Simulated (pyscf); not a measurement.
Elementary routes open to H₃Si–GeH₃ + water (H₂O) in the gas phase (singlet surface):
A. silane (SiH₄) + HO–GeH₃ (Ge–Si, H–O broken; H–Si, Ge–O formed)
B. silanol (HO–SiH₃) + germane (GeH₄) (Ge–Si, H–O broken; O–Si, Ge–H formed)

Optimised with ωB97X-D3(BJ)/def2-SVP in PySCF.

**Question.** Rank the routes by free-energy barrier at 298 K, lowest first, for ωB97M-D3(BJ)/def2-TZVP energies (ideal gas, 1 atm, RRHO with modes under 100 cm⁻¹ raised to 100, one conformer, R ln 2 for chiral ones without a mode under 150 cm⁻¹).

**Answer.** B (1.91 eV), A (2.45 eV)

Route B is the fastest of these, ahead of the next by 0.55 eV. The most stable products are those of B (ΔG = -0.81 eV), so kinetics and thermodynamics agree. At 1200 K B is still the fastest. Only these routes are compared; each barrier is that of the saddle found, and lower ones may exist. Elements up to Kr have no core potential and no relativistic terms here.
